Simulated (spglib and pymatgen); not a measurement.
```yaml
crystal:
  lattice:
    - [0.00000, 6.10236, 6.10236]
    - [6.10236, 0.00000, 6.10236]
    - [6.10236, 6.10236, 0.00000]
  atoms:
    - { symbol: Hf, position: [0.68610, 0.31390, 0.31390] }
    - { symbol: Hf, position: [0.31390, 0.68610, 0.68610] }
    - { symbol: Hf, position: [0.31390, 0.68610, 0.31390] }
    - { symbol: Hf, position: [0.68610, 0.31390, 0.68610] }
    - { symbol: Hf, position: [0.31390, 0.31390, 0.68610] }
    - { symbol: Hf, position: [0.68610, 0.68610, 0.31390] }
    - { symbol: Al, position: [0.33680, 0.33680, 0.33680] }
    - { symbol: Al, position: [0.66320, 0.66320, 0.66320] }
    - { symbol: Al, position: [0.01040, 0.66320, 0.66320] }
    - { symbol: Al, position: [0.98960, 0.33680, 0.33680] }
    - { symbol: Al, position: [0.33680, 0.33680, 0.98960] }
    - { symbol: Al, position: [0.66320, 0.66320, 0.01040] }
    - { symbol: Al, position: [0.66320, 0.01040, 0.66320] }
    - { symbol: Al, position: [0.33680, 0.98960, 0.33680] }
    - { symbol: Al, position: [0.11942, 0.11942, 0.11942] }
    - { symbol: Al, position: [0.88058, 0.88058, 0.88058] }
    - { symbol: Al, position: [0.35826, 0.88058, 0.88058] }
    - { symbol: Al, position: [0.64174, 0.11942, 0.11942] }
    - { symbol: Al, position: [0.11942, 0.11942, 0.64174] }
    - { symbol: Al, position: [0.88058, 0.88058, 0.35826] }
    - { symbol: Al, position: [0.88058, 0.35826, 0.88058] }
    - { symbol: Al, position: [0.11942, 0.64174, 0.11942] }
    - { symbol: Rh, position: [0.00000, 0.00000, 0.00000] }
    - { symbol: Rh, position: [0.50000, 0.00000, 0.00000] }
    - { symbol: Rh, position: [0.50000, 0.00000, 0.50000] }
    - { symbol: Rh, position: [0.00000, 0.50000, 0.50000] }
    - { symbol: Rh, position: [0.00000, 0.50000, 0.00000] }
    - { symbol: Rh, position: [0.50000, 0.50000, 0.00000] }
    - { symbol: Rh, position: [0.00000, 0.00000, 0.50000] }
```

**Question.** Convert this structure to an XYZ file.

**Answer.** 
```xyz
29
Lattice="0.0000 6.1024 6.1024 6.1024 0.0000 6.1024 6.1024 6.1024 0.0000" Properties=species:S:1:pos:R:3 pbc="T T T"
Hf     3.8311     6.1024     6.1024
Hf     8.3737     6.1024     6.1024
Hf     6.1024     3.8311     6.1024
Hf     6.1024     8.3737     6.1024
Hf     6.1024     6.1024     3.8311
Hf     6.1024     6.1024     8.3737
Al     4.1105     4.1105     4.1105
Al     8.0942     8.0942     8.0942
Al     8.0942     4.1105     4.1105
Al     4.1105     8.0942     8.0942
Al     8.0942     8.0942     4.1105
Al     4.1105     4.1105     8.0942
Al     4.1105     8.0942     4.1105
Al     8.0942     4.1105     8.0942
Al     1.4575     1.4575     1.4575
Al    10.7472    10.7472    10.7472
Al    10.7472     7.5598     7.5598
Al     1.4575     4.6449     4.6449
Al     4.6449     4.6449     1.4575
Al     7.5598     7.5598    10.7472
Al     7.5598    10.7472     7.5598
Al     4.6449     1.4575     4.6449
Rh     0.0000     0.0000     0.0000
Rh     0.0000     3.0512     3.0512
Rh     3.0512     6.1024     3.0512
Rh     6.1024     3.0512     3.0512
Rh     3.0512     0.0000     3.0512
Rh     3.0512     3.0512     6.1024
Rh     3.0512     3.0512     0.0000
```

The structure is the DFT-relaxed one (GGA, GGA+U or r2SCAN) of Materials Project entry mp-983480. By spglib and pymatgen, symprec 0.01 Å.
